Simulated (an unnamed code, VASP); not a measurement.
# Cross-check of CaH2S2 between VASP and the unnamed code, part 2 of 2

Wanted: the spread between two codes on one cell, functional and k mesh. Of the first pair: The structure shown is the start of the unnamed-code relaxation below; VASP solves that cell, so the two are compared at the walk's first step.

VASP 6.6.1 and the unnamed code.

So far: Set-up; the unnamed code: relaxation, PBE; VASP: single point, PBE, start cell, pair 1.

## (3) VASP: single point, PBE, start cell, pair 1 (continued)

Level of this step: PBE; plane waves and PAW (Ca_sv, S, H) (VASP).

Numbers of over 12 decimals in the logs are rounded to 6 here.

From OUTCAR (step 3):

```text
ion  position               nearest neighbor table
   1  0.329  0.332  0.299-   2 2.83   3 2.83   3 2.83   2 2.83   3 2.84   2 2.84
   2  0.000  0.000  0.340-   4 1.16   1 2.83   1 2.83   1 2.84
   3  0.661  0.661  0.259-   5 1.16   1 2.83   1 2.83   1 2.84
   4  0.912  0.089  0.372-   2 1.16
   5  0.573  0.750  0.226-   3 1.16

  LATTYP: Found a base centered orthorhombic cell.
 ALAT       =     4.2728357426
 B/A-ratio  =     1.7589024833
 C/A-ratio  =     7.8762334964

 Subroutine GETGRP returns: Found  2 space group operations
 (whereof  1 operations were pure point group operations)

The static configuration has the point symmetry C_1 .
 The point group associated with its full space group is C_2 .

 Found     16 irreducible k-points:

   k-points           NKPTS =     16   k-points in BZ     NKDIM =     16   number of bands    NBANDS=     18

   dimension x,y,z NGX =    28 NGY =   28 NGZ =  224
   dimension x,y,z NGXF=    56 NGYF=   56 NGZF=  448

   ENCUT  =  400.0 eV  29.40 Ry    5.42 a.u.   7.05  7.05 54.88*2*pi/ulx,y,z

   NELECT =      24.0000    total number of electrons

 k-points in reciprocal lattice and weights: Automatic mesh
   0.00000000  0.00000000  0.00000000       0.020
   0.14285714  0.00000000  0.00000000       0.082
   0.28571429  0.00000000  0.00000000       0.082
   0.42857143  0.00000000  0.00000000       0.082
   0.14285714  0.14285714  0.00000000       0.041
   0.28571429  0.14285714  0.00000000       0.082
   0.42857143  0.14285714  0.00000000       0.082
  -0.42857143  0.14285714  0.00000000       0.082
  -0.28571429  0.14285714  0.00000000       0.082
[...]
0.42857143  0.42857143  0.00000000       0.041
  -0.42857143  0.42857143  0.00000000       0.041

 dipolmoment           0.000000      0.000000     -0.000001 electrons x Angstroem

 average (electrostatic) potential at core
       1 -52.3782       2 -94.0807       3 -94.0807       4 -43.3745       5 -43.3745

 E-fermi :  -2.3565

 k-point     1 :       0.0000    0.0000    0.0000
  band No.  band energies     occupation
    ...
      8      -8.2608      2.00000
      9      -5.3684      2.00000
     10      -5.2549      2.00000
     11      -4.4818      2.00000
     12      -4.3820      2.00000
     13      -0.1499      0.00000
     14       0.1670      0.00000
     15       0.4232      0.00000
     16       0.7015      0.00000
     17       0.7276      0.00000
    ...

 k-point     2 :       0.1429    0.0000    0.0000
  band No.  band energies     occupation
    ...
      8      -8.3562      2.00000
      9      -5.3992      2.00000
     10      -5.2396      2.00000
     11      -4.8300      2.00000
     12      -4.5092      2.00000
     13       0.1059      0.00000
     14       0.2961      0.00000
     15       0.4746      0.00000
     16       0.6221      0.00000
     17       0.9345      0.00000
    ...

 k-point     3 :       0.2857    0.0000    0.0000
  band No.  band energies     occupation
    ...
      8      -8.5672      2.00000
      9      -5.6246      2.00000
     10      -5.3627      2.00000
     11      -5.1984      2.00000
     12      -4.7459      2.00000
     13      -0.1070      0.00000
     14       0.8160      0.00000
     15       0.9418      0.00000
     16       1.0990      0.00000
     17       1.3844      0.00000
    ...

  Total        0.9211911      1.7724078     15.6402194     -0.7150888      0.0256610      0.0451352
  in kB        2.7313752      5.2552733     46.3739917     -2.1202722      0.0760861      0.1338280
  external PRESSURE =      18.1202134 kB  Pullay stress =       0.0000000 kB

  energy-cutoff  :      400.00
  volume of cell :      540.35
      direct lattice vectors                 reciprocal lattice vectors
     4.322612000  0.000000000  0.000000000     0.231341605 -0.137690606  0.000000000
     2.210795000  3.714479000  0.000000000     0.000000000  0.269216760  0.000000000
     0.000000000  0.000000000 33.653852000     0.000000000  0.000000000  0.029714281

 POSITION                                       TOTAL-FORCE (eV/Angst)
 -----------------------------------------------------------------------------------
      2.15776      1.23354     10.07061         0.040159     -0.070636      0.000000
      0.00000      0.00000     11.43266         1.153647     -1.915680     -6.957510
      4.32135      2.45684      8.70856         1.056139     -1.971117      6.957510
      4.13670      0.32875     12.53407        -1.142911      1.968518      7.059334
      4.13393      2.78474      7.60714        -1.107034      1.988915     -7.059334
 -----------------------------------------------------------------------------------
    total drift:                                0.000269     -0.000141     -0.000003

  FREE ENERGIE OF THE ION-ELECTRON SYSTEM (eV)
  ---------------------------------------------------
  free  energy   TOTEN  =       -20.2375824703 eV

  energy  without entropy=      -20.2375824703  energy(sigma->0) =      -20.23758247

 vacuum level on the upper side and lower side of the slab         1.038         1.038

 total charge
# of ion       s       p       d       tot
------------------------------------------
    1        2.032   5.857   0.222   8.111
    2        1.317   2.613   0.000   3.930
    3        1.317   2.613   0.000   3.930
    4        0.702   0.073   0.000   0.775
    5        0.702   0.073   0.000   0.775
--------------------------------------------------
tot          6.069  11.229   0.222  17.521

[... 3 further parts left out ...]
```

## (4) Differences

Known differences besides the potentials themselves: the unnamed code cuts the interaction across the vacuum, VASP repeats the sheet with a dipole correction (LDIPOL); the cutoff is 420 eV in the unnamed code and 400 eV in VASP. Total energies have different zeros and are not compared.

Forces (eV/Å; atoms numbered as in POSCAR):

| atom | unnamed code x, y, z | VASP x, y, z |
| --- | --- | --- |
| Ca1 | 0.041, -0.072, 0.000 | 0.040, -0.071, 0.000 |
| S2 | 1.190, -1.979, -7.192 | 1.154, -1.916, -6.958 |
| S3 | 1.092, -2.035, 7.192 | 1.056, -1.971, 6.958 |
| H4 | -1.179, 2.033, 7.277 | -1.143, 1.969, 7.059 |
| H5 | -1.144, 2.053, -7.277 | -1.107, 1.989, -7.059 |

The forces differ by 123 meV/Å r.m.s., which is 3.2 % of the r.m.s. force of 3.802 eV/Å (both taken over all components). Where the cell holds vacuum, a pressure given here is an average over it and none of the material.

## (5) the unnamed code: relaxation, PBE

This run makes the geometry at which the two programs are then compared.

The structure compared here is the end of the unnamed-code relaxation.

This is the run of step 2 again, met here at its other cell.

## (6) VASP: single point, PBE, relaxed cell, pair 2

The same cell, functional, mesh and smearing now go to VASP, with its own data sets.

The input, INCAR:

```
SYSTEM = CaH2S2
PREC = Accurate
ENCUT = 400
EDIFF = 1E-06
NELM = 120
ISMEAR = -1
SIGMA = 0.05
LREAL = .FALSE.
ALGO = Normal
GGA = PE
NBANDS = 18
LORBIT = 11
LWAVE = .FALSE.
LCHARG = .FALSE.
ISIF = 2
LDIPOL = .TRUE.
IDIPOL = 3
DIPOL = 0.5 0.5 0.299
LVHAR = .TRUE.
LASPH = .TRUE.
GGA_COMPAT = .FALSE.
EFERMI = MIDGAP
NELMDL = -8
KPAR = 2
```

The input, POSCAR:

```
CaH2S2
1.0
    4.4185257886     -0.0148848016      0.0000000000
    2.2470595394      3.8045124692      0.0000000000
    0.0000000000      0.0000000000     33.6538524460
Ca S H
1 2 2
Direct
    0.2951739855      0.3662493745      0.2992408486
    0.9629598521      0.0340846297      0.3382395129
    0.6273387303      0.6984635079      0.2602421843
    0.9612547189      0.0327527468      0.3783336489
    0.6286706132      0.7001686411      0.2201480483
```

The input, KPOINTS:

```
Automatic mesh
0
Gamma
7 7 1
0 0 0
```

The projector-augmented-wave data sets are Ca_sv, S and H (PBE family, release 64).

Command:

```sh
$ mpirun -np 2 vasp_std
```

What it wrote:

```text
[... set-up lines as in an earlier step ...]
 entering main loop
       N       E                     dE             d eps       ncg     rms          rms(c)
DAV:   1     0.116758790523E+03    0.11676E+03   -0.84230E+03   792   0.725E+02
DAV:   2    -0.310633608468E+01   -0.11987E+03   -0.11753E+03   774   0.176E+02
DAV:   3    -0.215929612193E+02   -0.18487E+02   -0.18459E+02   854   0.587E+01
DAV:   4    -0.224349483870E+02   -0.84199E+00   -0.84119E+00   960   0.114E+01
[...]
DAV:  24    -0.214643620085E+02   -0.57973E-05   -0.87756E-08   608   0.112E-03    0.365E-04
DAV:  25    -0.214643640868E+02   -0.20783E-05   -0.47385E-08   608   0.718E-04    0.376E-04
DAV:  26    -0.214643646656E+02   -0.57880E-06   -0.69074E-09   688   0.401E-04
   1 F= -.21464365E+02 E0= -.21464365E+02  d E =-.415592E-17
```

Hardware: 2 MPI ranks of Intel Xeon Platinum 8175M at 2.50GHz (Skylake/Cascade Lake), shared host.

From OUTCAR (step 6):

```text
  Total       -0.0596898     -0.0300488     -0.2280893     -0.0249008     -0.0017260     -0.0030359
  in kB       -0.1687083     -0.0849304     -0.6446755     -0.0703799     -0.0048785     -0.0085809
  external PRESSURE =      -0.2994380 kB  Pullay stress =       0.0000000 kB

 POSITION                                       TOTAL-FORCE (eV/Angst)
 -----------------------------------------------------------------------------------
      2.12722      1.38901     10.07061        -0.000136      0.000239      0.000000
      4.33145      0.11534     11.38306        -0.001453     -0.000587      0.065082
      4.34140      2.64798      8.75815         0.001247      0.000948     -0.065082
      4.32093      0.11030     12.73238         0.000271     -0.000243     -0.050653
      4.35112      2.65444      7.40883         0.000070     -0.000357      0.050653
 -----------------------------------------------------------------------------------
    total drift:                               -0.000054      0.000116     -0.000009

  FREE ENERGIE OF THE ION-ELECTRON SYSTEM (eV)
  ---------------------------------------------------
  free  energy   TOTEN  =       -21.4643646656 eV

  energy  without entropy=      -21.4643646656  energy(sigma->0) =      -21.46436467

[... 1 part as in an earlier step ...]

[... 2 further parts left out ...]
[key lines of the parts left out:]
E-fermi :  -2.2998
```

## (7) Differences

Both answers:

| quantity | unnamed code | VASP | difference |
| --- | --- | --- | --- |
| gap on the k mesh (eV) | 3.835 | 3.856 | -0.020 |

Forces (eV/Å; atoms numbered as in POSCAR):

| atom | unnamed code x, y, z | VASP x, y, z |
| --- | --- | --- |
| Ca1 | 0.000, 0.000, 0.000 | 0.000, 0.000, 0.000 |
| S2 | -0.001, -0.001, 0.001 | -0.001, -0.001, 0.065 |
| S3 | 0.001, 0.001, -0.001 | 0.001, 0.001, -0.065 |
| H4 | 0.000, 0.000, -0.001 | 0.000, 0.000, -0.051 |
| H5 | 0.000, 0.000, 0.001 | 0.000, 0.000, 0.051 |

The forces differ by 30 meV/Å r.m.s., where the r.m.s. force is 0.001 eV/Å in the unnamed code and 0.030 eV/Å in VASP: the atoms lie near their places of rest in the unnamed code, so a percentage would say little (all taken over all components). A gap on the mesh is an upper bound, since the band edges may lie between its points. Where the cell holds vacuum, a pressure given here is an average over it and none of the material.

## (8) Results

```
r.m.s. force difference (single point, PBE, start cell, pair 1)   : 3.2 % of the r.m.s. force
r.m.s. force difference (single point, PBE, relaxed cell, pair 2) : 30 meV/Å
```

The r.m.s. force difference is 30 meV/Å (single point, PBE, relaxed cell, pair 2), beyond the 12 meV/Å picked in this series as the mark of a large difference. What causes the difference of the single point, PBE, start cell, pair 1 pair stays open here. What causes the difference of the single point, PBE, relaxed cell, pair 2 pair stays open here. Such differences can come from data sets, numerical settings and the points named under the comparisons, not from the functional's error against experiment.

[Lines on the potential files, build, host, timing and source positions are cut from VASP's logs without a mark.]

[Logs are printed without paths, hosts, clocks, repeated set-up lines and the standing remarks that a program may print on its own settings, such as how far it seeks lower states.]

[Hosts, paths, dates, database ids (printed as entryN), source tags and the programs' standing remarks are cut or masked in the printed files.]

[VASP runs that did not converge can be left out without a line of their own.]
